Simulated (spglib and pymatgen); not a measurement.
Total pair distribution g(r) of the ideal crystal, all pairs weighted alike, broadened by a Gaussian of σ = 0.08 Å:

(r (Å), g(r)): (1.7, 0.00); (1.8, 0.05); (1.9, 0.87); (2.0, 3.16); (2.1, 2.43); (2.2, 0.39); (2.3, 0.10); (2.4, 0.79); (2.5, 1.52); (2.6, 0.63); (2.7, 0.23); (2.8, 1.31); (2.9, 2.08); (3.0, 0.72); (3.1, 0.49); (3.2, 1.33); (3.3, 0.90); (3.4, 1.06); (3.5, 3.23); (3.6, 2.31); (3.7, 0.35); (3.8, 0.02); (3.9, 0.16); (4.0, 1.10); (4.1, 1.64); (4.2, 0.51); (4.3, 0.04); (4.4, 0.20); (4.5, 1.07); (4.6, 1.29); (4.7, 1.04); (4.8, 1.28); (4.9, 0.89); (5.0, 1.00); (5.1, 0.65); (5.2, 0.72); (5.3, 1.73); (5.4, 2.95); (5.5, 1.21); (5.6, 0.20); (5.7, 0.61); (5.8, 0.78); (5.9, 0.24); (6.0, 0.42)

### Question
To which candidate does the pair distribution belong?
A. Li2PdO3, C2/m (No. 12), a = 5.1043 Å, b = 8.8329 Å, c = 5.0589 Å, α = γ = 90.00°, β = 109.63°
B. PdSe2O5, C2/c (No. 15), a = 12.2748 Å, b = 5.6874 Å, c = 7.1467 Å, α = γ = 90.00°, β = 106.89°
C. CaPd3O4, Pm-3n (No. 223), a = b = c = 5.7679 Å, α = β = γ = 90.00°
D. PdSeO4, C2/c (No. 15), a = 7.9657 Å, b = 6.4430 Å, c = 7.9104 Å, α = γ = 90.00°, β = 98.60°

### Answer
C, CaPd3O4, Pm-3n (No. 223), a = b = c = 5.7679 Å, α = β = γ = 90.00°

Other candidates: PdSeO4, DFT-relaxed, Materials Project mp-2356866; Li2PdO3, DFT-relaxed, Materials Project mp-760483; PdSe2O5, DFT-relaxed, Materials Project mp-4649.

Structure: Materials Project mp-3315, relaxed with DFT. Analysis: spglib and pymatgen, 0.01 Å.
